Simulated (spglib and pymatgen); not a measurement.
# EuAgP in P6₃/mmc

Space group P6₃/mmc (No. 194); a = 4.3748 Å, b = 4.3748 Å, c = 8.0456 Å, α = 90.00°, β = 90.00°, γ = 120.00°

```csv
atom,site,symmetry,x,y,z
Eu,2a,-3m.,0.0000,0.0000,0.0000
Ag,2d,-6m2,0.6667,0.3333,0.2500
P,2c,-6m2,0.3333,0.6667,0.2500
```

In the conventional cell, repeated periodically, the P atom at (0.3333, 0.6667, 0.2500) of the first cell is removed; no atom relaxes.

Task: Give the symmetry of the changed crystal and its independent sites.

Result: Hexagonal, point group -6m2 (order 12, from 24), Pearson symbol hP5. Geometry alone; nothing is said of energy. Sites in one of the equivalent settings:

Space group P-6m2 (No. 187); a = 4.375 Å, b = 4.375 Å, c = 8.046 Å, α = 90.00°, β = 90.00°, γ = 120.00°

```
atom  site  symmetry       x       y       z
----  ----  --------  ------  ------  ------
Eu      2g       3m.  0.0000  0.0000  0.2500
Ag      1e      -6m2  0.6667  0.3333  0.0000
Ag      1d      -6m2  0.3333  0.6667  0.5000
P       1f      -6m2  0.6667  0.3333  0.5000
```

The structure is the DFT-relaxed one (GGA, GGA+U or r2SCAN) of Materials Project entry mp-20482. By spglib and pymatgen, symprec 0.01 Å.
